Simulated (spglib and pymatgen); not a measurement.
## Rb: one structure

The cell below is in an arbitrary setting: basis, origin, orientation and order of atoms are not standard.

```
CELL_PARAMETERS angstrom
    -11.64464     1.37754     5.66006
    -22.40071    -7.99005    -2.87973
    -11.02521    -5.74806     2.06164
ATOMIC_POSITIONS crystal
  Rb 0.64772 0.29860 0.33129
  Rb 0.77474 0.91247 0.22595
  Rb 0.90234 0.53485 0.09835
  Rb 0.27474 0.46123 0.62843
  Rb 0.14772 0.82568 0.77713
  Rb 0.40234 0.08361 0.50083
  Rb 0.02936 0.17040 0.94965
  Rb 0.52936 0.69748 0.39549
```

### Question
What is the symmetry of this crystal? Give space group, standard cell and sites.

### Answer
Monoclinic, point group 2/m, Pearson symbol mS16; the primitive cell holds 8 atoms. Sites, in one of the equivalent choices of origin:

Space group C2/c (No. 15); a = 23.9567 Å, b = 7.8395 Å, c = 8.0067 Å, α = γ = 90.00°, β = 106.17°

| atom | site | symmetry | x | y | z |
|---|---|---|---|---|---|
| Rb | 8f | 1 | 0.0641 | 0.2365 | 0.5592 |
| Rb | 8f | 1 | 0.1888 | 0.2744 | 0.1862 |

Structure: Materials Project mp-1179656, relaxed with DFT. Analysis: spglib and pymatgen, 0.01 Å.
